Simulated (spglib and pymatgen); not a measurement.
Consider the following.

```
CELL_PARAMETERS angstrom
     -3.69800     3.69800     3.28845
      3.69800    -3.69800     3.28845
      3.69800     3.69800    -3.28845
ATOMIC_POSITIONS crystal
  La 0.00000 0.00000 0.00000
  La 0.75000 0.25000 0.50000
  As 0.50000 0.50000 0.00000
  As 0.25000 0.75000 0.50000
  O  0.51303 0.33569 0.17734
  O  0.08569 0.40835 0.32266
  O  0.15835 0.33569 0.82266
  O  0.08569 0.76303 0.67734
  O  0.23697 0.91431 0.32266
  O  0.66431 0.48697 0.82266
  O  0.59165 0.91431 0.67734
  O  0.66431 0.84165 0.17734
```

### Question
Find the space group, the conventional cell and the occupied Wyckoff positions.

### Answer
Tetragonal, point group 4/mmm, Pearson symbol tI24; the primitive cell holds 12 atoms. Sites, in one of the equivalent choices of origin:

Space group I4₁/amd, origin choice 1 (No. 141); a = b = 7.3960 Å, c = 6.5769 Å, α = β = γ = 90.00°

```csv
atom,site,symmetry,x,y,z
La,4a,-4m2,0.0000,0.0000,0.0000
As,4b,-4m2,0.0000,0.0000,0.5000
O,16h,.m.,0.3227,0.0000,0.0857
```

The structure is the DFT-relaxed one (GGA, GGA+U or r2SCAN) of Materials Project entry mp-772261. Analysis: spglib and pymatgen, 0.01 Å.
